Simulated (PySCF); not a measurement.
Gas-phase reaction: Si + 4 SiH₂F₂ = 4 SiHF₂ + SiH₄

Method: PySCF energies (xtb for GFN2) plus ideal-gas RRHO corrections (1 bar). † marks an energy on the PBE0/def2-TZVP geometry and frequencies; other levels use their own. MP2 and CCSD(T) freeze the core. Open shells (unrestricted): Si (multiplicity 3, electronic degeneracy 9), SiHF₂ (multiplicity 2); the rest are closed-shell singlets. GFN2 has no spin-polarisation term. Spin-orbit splitting is ignored; it lowers the true energy and changes the entropy of Si. SiHF₂: computed as isolated molecules; such fragments, hydroxides, amides, oligomers or adducts are transient or little studied in the gas. MP2 isn't extrapolated to the basis-set limit; its ΔH°(298 K) is 334.4 kJ in def2-SVP and 323.0 kJ in def2-TZVPP. CCSD(T) isn't extrapolated to the basis-set limit; its ΔH°(298 K) is 348.3 kJ in def2-SVP and 335.8 kJ in def2-TZVPP. The harmonic model lacks anharmonicity and excited electronic states, which grow with temperature; levels with a mode under 35 cm⁻¹ are left out.

ΔH° and ΔS° at 298 K: CCSD(T)/def2-TZVPP† 336 kJ, 74 J/K; GFN2-xTB 394 kJ, 70 J/K; M06-2X/def2-TZVP† 288 kJ, 74 J/K; MP2/def2-SVP† 334 kJ, 74 J/K.

**Question.** With the heat capacities included, give log10 K (1 bar) at 500, 1200, 1600, 1800, 2000 K from CCSD(T)/def2-TZVPP†, GFN2-xTB, M06-2X/def2-TZVP†, MP2/def2-SVP†.

**Answer.** 
```csv
T (K),CCSD(T)/def2-TZVPP†,GFN2-xTB,M06-2X/def2-TZVP†,MP2/def2-SVP†
500,-31.2,-37.5,-26.2,-31.0
1200,-10.7,-13.7,-8.7,-10.7
1600,-7.1,-9.5,-5.6,-7.1
1800,-5.9,-8.1,-4.6,-5.9
2000,-5.0,-7.0,-3.7,-5.0
```
